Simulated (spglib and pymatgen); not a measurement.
Space group Pnma (No. 62); a = 5.6319 Å, b = 7.8073 Å, c = 5.4252 Å, α = 90.00°, β = 90.00°, γ = 90.00°

| atom | site | symmetry | x | y | z |
|---|---|---|---|---|---|
| Ca | 4c | .m. | 0.0520 | 0.2500 | 0.0128 |
| Mo | 4b | -1 | 0.0000 | 0.0000 | 0.5000 |
| O | 8d | 1 | 0.2968 | 0.0487 | 0.2987 |
| O | 4c | .m. | 0.0346 | 0.7500 | 0.4045 |

Q: Do the factor-group analysis of the Γ-point phonons.

A: Point group mmm, 20 atoms in the primitive cell, 60 modes. Γ = 7Ag + 5B1g + 7B2g + 5B3g + 8Au + 10B1u + 8B2u + 10B3u. Acoustic: B1u + B2u + B3u. IR active: 9B1u + 7B2u + 9B3u. Raman active: 7Ag + 5B1g + 7B2g + 5B3g. Silent: 8Au. (Labels as in phonopy's character tables, standard setting.)

Structure: Materials Project mp-19012, relaxed with DFT. By spglib and pymatgen, symprec 0.01 Å.
